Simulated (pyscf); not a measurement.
5 gas-phase steps of one pattern: four-centre exchange on the singlet surface, Br–H + Ge–S or Br–H + S–Si or Cl–H + Ge–Se or Cl–H + Se–Si or H–I + S–Si broken and Br–Ge + H–S or Br–Si + H–S or Cl–Ge + H–Se or Cl–Si + H–Se or H–S + I–Si formed. PySCF, gas phase, ωB97X-D3(BJ)/def2-SVP geometries. Electronic energies in eV, from the separated reactants; ΔE‡ and ΔE at ωB97M-D3(BJ)/def2-TZVP. Rows were drawn at random from the steps of this pattern with a verified saddle, stable references and no exit in the data more than 5 kcal/mol lower.

```
row                                                step     ΔE   ΔE‡
---  --------------------------------------------------  -----  ----
1    Cl–Si(Cl)(Cl)–SeH + HCl -> H₂Se + Cl–Si(Cl)(Cl)–Cl  -0.38  1.47
2                 H₃Si–S–GeH₃ + HBr → H₃Si–SH + H₃Ge–Br  -0.32  1.00
3                H₃Si–S–GeH₃ + HBr -> H₃Si–Br + HS–GeH₃  -0.30  0.88
4                  H₃Si–S–SiH₃ + HI -> H₃Si–I + H₃Si–SH  -0.19  1.01
5     Cl–Ge(Cl)(Cl)–SeH + HCl → H₂Se + Cl–Ge(Cl)(Cl)–Cl  -0.09     ?
```

Question: Fit ΔE‡ = a + b·ΔE to the other rows and predict row 5.

Answer: Over the 4 complete rows the means are -0.30 (ΔE) and 1.09 (ΔE‡); least squares gives b = -1.98 and a = 0.50 eV, with residuals of 0.18 eV (root mean square; largest 0.22, row 1). For row 5: 0.50 + -1.98 × (-0.09) = 0.68 eV, an extrapolation. The computed barrier is 1.38 eV, 0.70 over the line. The scatter is large against the spread of the barriers, so the line says little here. Each barrier is that of the saddle found. Elements up to Kr have no core potential and no relativistic terms here. Elements past Kr carry the def2 core potentials, without spin-orbit coupling.
